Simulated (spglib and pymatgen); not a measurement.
An unreduced description of a crystal follows.

```xyz
7
Lattice="-4.1723 4.1723 0.0000 4.1723 0.0000 0.0000 4.1723 4.1723 -6.7563" Properties=species:S:1:pos:R:3 pbc="T T T"
Co    -0.2779     3.4112    -1.8072
Dy     3.8944     3.4112    -5.1853
Ga     1.8083     5.4974    -5.1853
Ga    -0.2779     5.4974    -3.0800
Ga     1.8083     3.4112    -3.0800
Ga    -2.3640     3.4112    -0.5344
Ga    -0.2779     1.3251    -0.5344
```

### Question
Find the space group, the conventional cell and the occupied Wyckoff positions.

### Answer
Tetragonal, point group 4/mmm, Pearson symbol tP7; the primitive cell holds 7 atoms. Sites, in one of the equivalent choices of origin:

Space group P4/mmm (No. 123); a = b = 4.172 Å, c = 6.756 Å, α = β = γ = 90.00°

| atom | site | symmetry | x | y | z |
|---|---|---|---|---|---|
| Dy | 1a | 4/mmm | 0.0000 | 0.0000 | 0.0000 |
| Ga | 1c | 4/mmm | 0.5000 | 0.5000 | 0.0000 |
| Ga | 4i | 2mm. | 0.0000 | 0.5000 | 0.3116 |
| Co | 1b | 4/mmm | 0.0000 | 0.0000 | 0.5000 |

The structure is the DFT-relaxed one (GGA, GGA+U or r2SCAN) of Materials Project entry mp-1078003. Worked out with spglib and pymatgen to 0.01 Å.
